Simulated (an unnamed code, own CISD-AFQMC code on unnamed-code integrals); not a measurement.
CHNOSi, SMILES `N#C[Si]O` (lower singlet) (charge 0, multiplicity 1). This singlet lies 2.01 eV below the relaxed triplet at the level B3LYP/cc-pVTZ // PBE0-D3(BJ)/def2-TZVP (unnamed code).

Cartesian coordinates (Å):
```xyz
5

N      2.1100    -0.5757     0.1276
C      1.1430     0.0356    -0.0359
Si    -0.3547     1.1926    -0.3525
O     -1.5471     0.1248    -0.0037
H     -1.3511    -0.7774     0.2645
```
Charge 0, spin multiplicity 1.

Frozen-core correlation energies in cc-pVDZ at a geometry from PBE0-D3(BJ)/def2-TZVP, on an HF energy of -456.70676 Ha (<S^2> = 0.00). Wave-function levels are from the unnamed code, the walk from an own CISD-AFQMC code on the unnamed code integrals (time step 0.005/Ha, trial state from CCSD amplitudes, largest double 0.09).

```
level    correlation energy (mHa)
-------  ------------------------
MP2                        -539.4
CCSD                       -559.4
CCSD(T)                    -580.0
```

What correlation energy does phaseless AFQMC give, and where does it lie among these levels?

-582.1 ± 0.4 mHa (one standard error). AFQMC minus each level: MP2 -42.7 mHa, CCSD -22.7 mHa, CCSD(T) -2.1 mHa.
